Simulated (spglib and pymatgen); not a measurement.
Simulated powder pattern, Cu Kα, λ = 1.54184 Å (kinematic, ideal powder, no thermal factors, no anomalous dispersion; the 14 strongest lines at most, above 1 %, up to 2θ = 90°):

```json
[
 {"2θ (°)": "17.40", "I/Imax (%)": "15"},
 {"2θ (°)": "17.96", "I/Imax (%)": "30"},
 {"2θ (°)": "25.36", "I/Imax (%)": "100"},
 {"2θ (°)": "31.97", "I/Imax (%)": "67"},
 {"2θ (°)": "36.28", "I/Imax (%)": "18"},
 {"2θ (°)": "36.81", "I/Imax (%)": "20"},
 {"2θ (°)": "39.80", "I/Imax (%)": "14"},
 {"2θ (°)": "40.59", "I/Imax (%)": "15"},
 {"2θ (°)": "45.40", "I/Imax (%)": "17"},
 {"2θ (°)": "48.46", "I/Imax (%)": "32"},
 {"2θ (°)": "53.97", "I/Imax (%)": "14"},
 {"2θ (°)": "55.56", "I/Imax (%)": "21"},
 {"2θ (°)": "59.24", "I/Imax (%)": "20"},
 {"2θ (°)": "59.45", "I/Imax (%)": "15"}
]
```

Problem. Pick the candidate that matches the pattern.
(A) La2MgTiO6, R-3, hexagonal axes (No. 148), a = b = 5.6339 Å, c = 13.5822 Å, α = β = 90.00°, γ = 120.00°
(B) MgTi4FeO10, Amm2 (No. 38), a = 10.1937 Å, b = 3.7568 Å, c = 9.8784 Å, α = β = γ = 90.00°
(C) Ti2MnFeO6, P1 (No. 1), a = 5.1548 Å, b = 5.1610 Å, c = 5.6187 Å, α = 90.84°, β = 116.48°, γ = 119.64°
(D) Ti4Fe(PO4)6, R-3, hexagonal axes (No. 148), a = b = 8.6494 Å, c = 21.2141 Å, α = β = 90.00°, γ = 120.00°

Solution. B, MgTi4FeO10, Amm2 (No. 38), a = 10.1937 Å, b = 3.7568 Å, c = 9.8784 Å, α = β = γ = 90.00°

Other candidates: Ti2MnFeO6, DFT-relaxed, Materials Project mp-1217127; La2MgTiO6, DFT-relaxed, Materials Project mp-1412249; Ti4Fe(PO4)6, DFT-relaxed, Materials Project mp-1196389.

Coordinates from mp-1221997 of the Materials Project (computed, not measured). Analysis: spglib and pymatgen, 0.01 Å.
